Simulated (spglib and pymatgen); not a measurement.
**K3B6BrO10: one structure**

```yaml
crystal:
  lattice:
    - [5.10794, 2.94907, 3.01969]
    - [-5.10794, 2.94907, 3.01969]
    - [0.00000, -5.89815, 3.01969]
  atoms:
    - { symbol: K, position: [0.92996, 0.47183, 0.92996] }
    - { symbol: K, position: [0.92996, 0.92996, 0.47183] }
    - { symbol: K, position: [0.47183, 0.92996, 0.92996] }
    - { symbol: B, position: [0.35882, 0.62117, 0.35882] }
    - { symbol: B, position: [0.35882, 0.35882, 0.62117] }
    - { symbol: B, position: [0.62117, 0.35882, 0.35882] }
    - { symbol: B, position: [0.03121, 0.47831, 0.47832] }
    - { symbol: B, position: [0.47832, 0.03121, 0.47831] }
    - { symbol: B, position: [0.47831, 0.47832, 0.03121] }
    - { symbol: Br, position: [0.99465, 0.99465, 0.99465] }
    - { symbol: O, position: [0.48676, 0.48676, 0.82582] }
    - { symbol: O, position: [0.82582, 0.48676, 0.48676] }
    - { symbol: O, position: [0.48676, 0.82582, 0.48676] }
    - { symbol: O, position: [0.44322, 0.44322, 0.44322] }
    - { symbol: O, position: [0.36626, 0.60002, 0.13511] }
    - { symbol: O, position: [0.13511, 0.36626, 0.60002] }
    - { symbol: O, position: [0.60002, 0.13511, 0.36626] }
    - { symbol: O, position: [0.13511, 0.60002, 0.36626] }
    - { symbol: O, position: [0.60002, 0.36626, 0.13511] }
    - { symbol: O, position: [0.36626, 0.13511, 0.60002] }
```

**Question.** Compute the reciprocal basis b1, b2, b3 (a_i·b_j = 2π δ_ij).

**Answer.** rows in 1/Å:
```
 0.6150   0.3551   0.6936
-0.6150   0.3551   0.6936
 0.0000  -0.7102   0.6936
```

Zone volume 0.9089 Å⁻³.

**Question.** How many irreducible k-points remain of a Γ-centred 5×5×5 mesh, with time reversal?

**Answer.** 19 of 125.

Structure: Materials Project mp-23612, relaxed with DFT. (spglib and pymatgen; tolerance 0.01 Å.)
